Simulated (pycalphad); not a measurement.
Effect of Zn content in Cu-Zn

All values are pycalphad results on the COST 507 light-alloy database (1999) (1 atm), not direct measurements. No gas phase is included, though pure Zn would boil below 1353 K. The data set is of 1999 and partly superseded. Phase fractions are per mole of atoms. Diffusion is slow at the low end, where real alloys seldom reach equilibrium.

One of these alloys has its liquidus at 1315 K, its solidus at 1301 K, and holds FCC_A1 1.00 at 730 K. Which?
A) Cu-4.213Zn (wt.%)
B) Cu-2.807Zn (wt.%)
C) Cu-1.409Zn (wt.%)
D) Cu-11.2Zn (wt.%)

D, Cu-11.2Zn (wt.%). The others: Cu-1.409Zn (wt.%), liquidus 1353, solidus 1351; Cu-2.807Zn (wt.%), liquidus 1348, solidus 1344; Cu-4.213Zn (wt.%), liquidus 1343, solidus 1338

FCC_A1 is fcc.
